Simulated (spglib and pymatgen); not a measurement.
A powder of BaSrTbSbO6 is cubic.

Simulated powder pattern, Cu Kα, λ = 1.54184 Å (kinematic, ideal powder, no thermal factors, no anomalous dispersion; the 18 strongest lines at most, above 1 %, up to 2θ = 90°):

```csv
2θ (°),I/Imax (%)
18.12,2.6
20.95,5.0
29.80,100
35.10,2.1
42.65,30
46.69,1.2
47.98,2.0
52.90,41
61.90,19
70.20,18
78.09,6.2
85.74,22
```

Question: What lattice and cell parameters give these lines?

Answer: With 1/d² = (h² + k² + l²)/a², the values of sin²θ stand in the ratios 3 : 4 : 8 : 11 : 16 : 19 : 20 : 24 : 32 : 40 : 48 : 56. Centring F, a = 8.4793 Å, b = 8.4793 Å, c = 8.4793 Å, α = 90.00°, β = 90.00°, γ = 90.00°. Lines: 18.12° (111), 20.95° (200), 29.80° (220), 35.10° (311), 42.65° (400), 46.69° (331), 47.98° (420), 52.90° (422), 61.90° (440), 70.20° (620), 78.09° (444), 85.74° (642). The structure behind the pattern has space group F-43m (No. 216); the lines alone need not fix it.

Coordinates from mp-1520471 of the Materials Project (computed, not measured). By spglib and pymatgen, symprec 0.01 Å.
